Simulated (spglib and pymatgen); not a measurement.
Simulated powder pattern, Cu Kα, λ = 1.54184 Å (kinematic, ideal powder, no thermal factors, no anomalous dispersion; the 14 strongest lines at most, above 1 %, up to 2θ = 90°):

```csv
2θ (°),I/Imax (%)
29.52,23
29.94,100
30.53,23
42.71,12
42.98,21
52.63,17
52.77,11
53.40,12
53.89,23
62.20,12
70.36,9.3
70.75,6.4
86.62,5.7
87.99,5.2
```

Which structure gives this pattern?
(A) Tm4Zr3O12, P-1 (No. 2), a = 6.2635 Å, b = 6.2963 Å, c = 6.4431 Å, α = 99.81°, β = 98.87°, γ = 99.45°
(B) LaScO3, Pnma (No. 62), a = 5.8035 Å, b = 8.1023 Å, c = 5.6851 Å, α = β = γ = 90.00°
(C) TmVO3, Pnma (No. 62), a = 5.6277 Å, b = 7.4866 Å, c = 5.1909 Å, α = β = γ = 90.00°
(D) LaTmO3, Pnma (No. 62), a = 6.0514 Å, b = 8.4681 Å, c = 5.8571 Å, α = β = γ = 90.00°

D, LaTmO3, Pnma (No. 62), a = 6.0514 Å, b = 8.4681 Å, c = 5.8571 Å, α = β = γ = 90.00°

Other candidates: LaScO3, DFT-relaxed, Materials Project mp-31116; Tm4Zr3O12, DFT-relaxed, Materials Project mp-1216821; TmVO3, DFT-relaxed, Materials Project mp-755258.

Coordinates from mp-13374 of the Materials Project (computed, not measured). Analysis: spglib and pymatgen, 0.01 Å.
